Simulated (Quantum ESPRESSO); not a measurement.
## Habitual settings against a tight run: Mg6CdGa (P1, 8 atoms in the cell)

Self-consistent single point.

```
Mg6CdGa
1.0
    5.00910     0.00000     0.00000
    0.00000     3.20948     5.39196
    0.00000    -3.20948     5.39196
Mg Cd Ga
6 1 1
Direct
  0.49389   0.83894   0.35029
  0.51440   0.33069   0.83928
  0.99645   0.67084   0.17403
  0.00318   0.16903   0.65587
  0.99084   0.64845   0.64181
  0.99816   0.17500   0.16212
  0.49065   0.81031   0.86744
  0.51243   0.35677   0.30920
```

Level of theory: PBEsol, GBRV 1.5 ultrasoft (PBESOL) pseudopotentials (plane waves; Quantum ESPRESSO).

Base settings: ecutwfc = 50 Ry; ecutrho = 250 Ry; occupations = smearing; smearing = fd; degauss = 0.0073499 Ry; K_POINTS = automatic 3 3 3 0 0 0; conv_thr = 1e-10 Ry; mixing_beta = 0.3.

Tight run (finer mesh or higher cutoff; not a proven limit): ecutwfc: 50 Ry → 70 Ry; ecutrho: 250 Ry → 350 Ry; conv_thr: 1e-10 Ry → 7.3e-11 Ry; K_POINTS: automatic 3 3 3 0 0 0 → automatic 5 5 5 0 0 0. It gave Fermi level (on the code's own zero) 6.96 eV; pressure -0.96 GPa; largest force (vector length) 0.932 eV/Å.

Quick runs, as changes from the base:
- A: the base itself
- B: K_POINTS: automatic 3 3 3 0 0 0 → automatic 4 4 4 1 1 1
- C: ecutwfc: 50 Ry → 30 Ry; ecutrho: 250 Ry → 150 Ry; conv_thr: 1e-10 Ry → 7.3e-05 Ry; pseudopotentials: {Mg: mg_pbesol_v1.4.uspp.F.UPF, Cd: cd_pbesol_v1.uspp.F.UPF, Ga: ga_pbesol_v1.4.uspp.F.UPF} → {Mg: mg_lda_v1.4.uspp.F.UPF, Cd: cd_lda_v1.uspp.F.UPF, Ga: ga_lda_v1.4.uspp.F.UPF} [LDA (PZ)]

Energies are extrapolated to zero smearing width, which holds to low order in the width alone (under cold and Methfessel-Paxton smearing the free energy itself is taken).

Dashes: energy of C, another energy zero.

† marks runs with another functional, U, potentials or spin treatment: their distance from the tight run is not a convergence error alone.

The count of work is k-points × plane waves × bands × iterations; it is no time. Core times come from one kind of shared machine and are given to one figure; runs under 30 s give none.

The starting cell comes from a database of computed structures (which also holds hypothetical and non-ambient phases and stackings), without a prior relaxation at this level. Its atoms were displaced at random from the sites of space group no. 38. Without a gap this mesh is coarse (it stands for a supercell whose shortest vector is 15 Å).

| run | energy less tight (meV/atom) | largest miss in a force vector (eV/Å) | count of work / tight | core time / tight (rough) |
|---|---|---|---|---|
| A | 44.7 | 0.122 | 0.13 | 0.2 |
| B | 24.2 | 0.109 | 0.31 | 0.4 |
| C† | – | 0.168 | 0.034 | 0.04 |

Among the runs at the tight run's level, the energy misses run from 24.2 to 44.7 meV/atom.

Left out of this page: 2 runs of the series outside the window shown, repeating another row's setting, or not comparable.
